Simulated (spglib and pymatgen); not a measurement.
**Yb7In(NiGe3)4: one structure**

The cell below is in an arbitrary setting: basis, origin, orientation and order of atoms are not standard.

```yaml
crystal:
  lattice:
    - [10.38123, 10.38123, 0.00000]
    - [10.38123, 0.00000, 4.26833]
    - [10.38123, 0.00000, 0.00000]
  atoms:
    - { symbol: Ge, position: [0.42896, 0.39332, 0.12836] }
    - { symbol: Ge, position: [0.57706, 0.89332, 0.78136] }
    - { symbol: Ge, position: [0.55596, 0.39332, 0.74916] }
    - { symbol: Ge, position: [0.87566, 0.89332, 0.20276] }
    - { symbol: Ge, position: [0.15566, 0.89332, 0.22136] }
    - { symbol: Ge, position: [0.30376, 0.39332, 0.87436] }
    - { symbol: Ge, position: [0.17676, 0.39332, 0.25356] }
    - { symbol: Ge, position: [0.85706, 0.89332, 0.79996] }
    - { symbol: Ge, position: [0.08096, 0.89332, 0.67256] }
    - { symbol: Ge, position: [0.25216, 0.89332, 0.90096] }
    - { symbol: Ge, position: [0.65176, 0.89332, 0.33016] }
    - { symbol: Ge, position: [0.48056, 0.89332, 0.10176] }
    - { symbol: In, position: [0.86636, 0.89332, 0.50136] }
    - { symbol: Ni, position: [0.48216, 0.89332, 0.66396] }
    - { symbol: Ni, position: [0.08796, 0.89332, 0.89556] }
    - { symbol: Ni, position: [0.64476, 0.89332, 0.10716] }
    - { symbol: Ni, position: [0.25056, 0.89332, 0.33876] }
    - { symbol: Yb, position: [0.04416, 0.39332, 0.99956] }
    - { symbol: Yb, position: [0.68856, 0.39332, 0.00316] }
    - { symbol: Yb, position: [0.36636, 0.39332, 0.50136] }
    - { symbol: Yb, position: [0.04236, 0.39332, 0.64756] }
    - { symbol: Yb, position: [0.69036, 0.39332, 0.35516] }
    - { symbol: Yb, position: [0.86636, 0.39332, 0.50136] }
    - { symbol: Yb, position: [0.36636, 0.89332, 0.50136] }
```

Problem. What is the symmetry of this crystal? Give space group, standard cell and sites.

Solution. Tetragonal, point group 4/m, Pearson symbol tP24; the primitive cell holds 24 atoms. Sites, in one of the equivalent choices of origin:

Space group P4/m (No. 83); a = 10.3812 Å, b = 10.3812 Å, c = 4.2683 Å, α = 90.00°, β = 90.00°, γ = 90.00°

```
atom  site  symmetry       x       y       z
----  ----  --------  ------  ------  ------
Yb      4k       m..  0.3240  0.3222  0.5000
Yb      1a     4/m..  0.0000  0.0000  0.0000
Yb      2f     2/m..  0.0000  0.5000  0.5000
In      1c     4/m..  0.5000  0.5000  0.0000
Ni      4j       m..  0.2784  0.1158  0.0000
Ge      4j       m..  0.4907  0.2107  0.0000
Ge      4j       m..  0.1142  0.2854  0.0000
Ge      4k       m..  0.1896  0.0626  0.5000
```

The structure is the DFT-relaxed one (GGA, GGA+U or r2SCAN) of Materials Project entry mp-1190414. Worked out with spglib and pymatgen to 0.01 Å.
